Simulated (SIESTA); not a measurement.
A self-consistent single point of Bi2Te3 (Cm, 5 atoms in the cell) with SIESTA.

Method: GGA PBE, numerical atomic orbitals DZP, PseudoDojo PBE standard norm-conserving potentials (rewritten from UPF to PSML) in SIESTA.

The change in words: 1 x 1 x 1 supercell, one Bi atom moved by 0.02 angstrom along z. Reference geometry:
```
Bi2Te3
1.0
   10.29289    -2.20095     0.00000
   10.29289     2.20095     0.00000
    9.82226     0.00000     3.78299
Bi Te
2 3
Cartesian
 12.16321   0.00000   1.51320
 18.24482   0.00000   2.26980
  0.00000   0.00000   0.00000
  6.38569   0.00000   0.79443
 24.02235   0.00000   2.98857
```

Reference input (self-consistent single point, DFT, GGA PBE, numerical atomic orbitals DZP, PseudoDojo PBE standard norm-conserving potentials (rewritten from UPF to PSML)): XC.functional = GGA; XC.authors = PBE; potentials = PseudoDojo PBE standard; PAO.BasisSize = DZP; PAO.EnergyShift = 0.005 Ry; MeshCutoff = 300 Ry; kgrid.MonkhorstPack = 3 3 3; OccupationFunction = FD; ElectronicTemperature = 10 meV; MaxSCFIterations = 150; SCF.Mixer.Method = Broyden; SCF.Mixer.Weight = 0.1. This run's input differs from it in these lines:

```diff
@@ -18,3 +18,3 @@
 %block AtomicCoordinatesAndAtomicSpecies
-    22.985144011   -0.000000000    2.859529036  1
+    22.985129544   -0.000000000    2.897324861  1
     34.477716017    0.000000000    4.289293555  1
```

The program printed (abridged):

```
        iscf     Eharris(eV)        E_KS(eV)     FreeEng(eV)     dDmax    Ef(eV) dHmax(eV)
   scf:    1   -13001.978114   -13002.615389   -13002.615389  0.669688 -3.536337  4.293290
   scf:    2   -13003.801358   -13003.358946   -13003.358946  0.053519 -3.495100  2.833102
   scf:    3   -13003.753375   -13003.575386   -13003.575386  0.020793 -3.528238  1.979876
   scf:    4   -13003.821991   -13003.756319   -13003.756319  0.078004 -3.626193  0.971858
   scf:    5   -13003.712867   -13003.752593   -13003.752593  0.034636 -3.685844  0.634679
   [... 4 lines left out ...]
   scf:   10   -13003.777386   -13003.777384   -13003.777384  0.000310 -3.698429  0.002670
   scf:   11   -13003.777385   -13003.777385   -13003.777385  0.000043 -3.698249  0.001861
   scf:   12   -13003.777385   -13003.777385   -13003.777385  0.000040 -3.698119  0.001371
   scf:   13   -13003.777385   -13003.777385   -13003.777385  0.000032 -3.697969  0.000754
SCF Convergence by DM+H criterion
max |DM_out - DM_in|         :     0.0000316422
max |H_out - H_in|      (eV) :     0.0007539475
SCF cycle converged after 13 iterations

Using DM_out to compute the final energy and forces

siesta: E_KS(eV) =           -13003.7774

siesta: E_KS - E_eggbox =    -13003.7774

siesta: Atomic forces (eV/Ang):
     1   -0.211728   -0.000000   -0.102802
     2    0.201566    0.000000    0.045148
     3    0.003992   -0.000000    0.009500
     4   -0.148256    0.000000   -0.032508
     5    0.154509    0.000000    0.080731
   Tot    0.000085   -0.000000    0.000068
   Max    0.211728
   Res    0.100531    sqrt( Sum f_i^2 / 3N )
   Max    0.211728    constrained

Stress tensor Voigt[x,y,z,yz,xz,xy] (kbar):      -20.30      -28.66      -27.76        0.00        0.19        0.00
   [... lines left out ...]
siesta: FreeEng =    -13003.777385
siesta: Cell volume =        171.400923 Ang**3
siesta:          25.57159452         13.02597025  kBar
   [... lines left out ...]
              2.004   2.003   2.002   2.004   2.003   0.077   0.055   0.032

              0.091   0.043

mulliken: Qtot =       78.000

Mulliken Atomic Populations:
Atom #   charge [q] valence [e]  Species
     1     0.233599   14.766401  Bi
     2     0.233481   14.766519  Bi
     3    -0.192169   16.192169  Te
     4    -0.137425   16.137425  Te
     5    -0.137485   16.137485  Te
 Total    -0.000000
```

The run converged in 13 iterations. Against the reference run the free energy hardly moves (within 1 meV/atom), the pressure hardly changes (2.55 to 2.56 GPa), the largest force goes from 0.200 to 0.235 eV/Å and the gap on the mesh moves little (0.310 to 0.309 eV).

The starting cell has typed, rounded lattice constants, without a prior relaxation at this level. Its lattice was rescaled by up to half a per cent. For this run, on top of that: 1 x 1 x 1 supercell, one Bi atom moved by 0.02 angstrom along z. Spin-orbit coupling is off. Values carry the incompleteness of an atom-centred basis.

Cost on one core of a shared machine: roughly 3 min.
